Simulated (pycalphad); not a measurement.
An equivalent pycalphad script:

```python
from pycalphad import Database, equilibrium, calculate, variables as v
import numpy as np
db = Database('COST507.tdb')
comps = ['ZN', 'MG', 'VA']
phases = ['HCP_A3', 'HCP_ZN', 'LAVES_C14', 'LIQUID', 'MG2ZN11', 'MG2ZN3', 'MG7ZN3', 'MGZN', 'MGZN2']
eq = equilibrium(db, comps, phases, {v.X('MG'): 0.573, v.T: np.arange(1150, 349, -20), v.P: 101325, v.N: 1}, output=['HM', 'SM'])
```

CALPHAD calculation (pycalphad, COST 507 light-alloy database (1999)), 1 atm. The database dates from 1999; later assessments differ in places, in temperatures and in the compounds included. Phase fractions are per mole of atoms.

Results at three of the temperatures:

```
T = 710.00 K, P = 101325 Pa, N = 1 mol of atoms
G = -38447 J/mol, H = 9942 J/mol, S = 68.15 J/(mol K)  (SER reference)
chemical potentials (J/mol): Zn -48268, Mg -31128
phase             fraction      x(Zn)      x(Mg)
LIQUID              0.8187     0.3751     0.6249
LAVES_C14           0.1813     0.6614     0.3386
```

```
T = 510.00 K, P = 101325 Pa, N = 1 mol of atoms
G = -27015 J/mol, H = -2182 J/mol, S = 48.69 J/(mol K)  (SER reference)
chemical potentials (J/mol): Zn -38682, Mg -18320
phase             fraction      x(Zn)      x(Mg)
MGZN                0.8156     0.5200     0.4800
HCP_A3              0.1844     0.0157     0.9843
```

```
T = 470.00 K, P = 101325 Pa, N = 1 mol of atoms
G = -25111 J/mol, H = -3279 J/mol, S = 46.45 J/(mol K)  (SER reference)
chemical potentials (J/mol): Zn -36699, Mg -16476
phase             fraction      x(Zn)      x(Mg)
MGZN                0.8171     0.5200     0.4800
HCP_A3              0.1829     0.0115     0.9885
```

Changes of the phase set, refined by bisection:

```csv
T (K),phases above,phases below
759.3,LIQUID,LAVES_C14 + LIQUID
690 ± 4,LAVES_C14 + LIQUID,LIQUID + MG2ZN3
620.2,LIQUID + MG2ZN3,LIQUID + MGZN
614.1,LIQUID + MGZN,MG7ZN3 + MGZN
598.2,MG7ZN3 + MGZN,HCP_A3 + MGZN
```

Database names, with the compositions (at.%) that they take in these runs: LAVES_C14: Zn 66 Mg 34; MG2ZN3: Zn 60 Mg 40; MGZN: Zn 52 Mg 48; MG7ZN3: Mg 72 Zn 28. HCP_A3 is hcp.
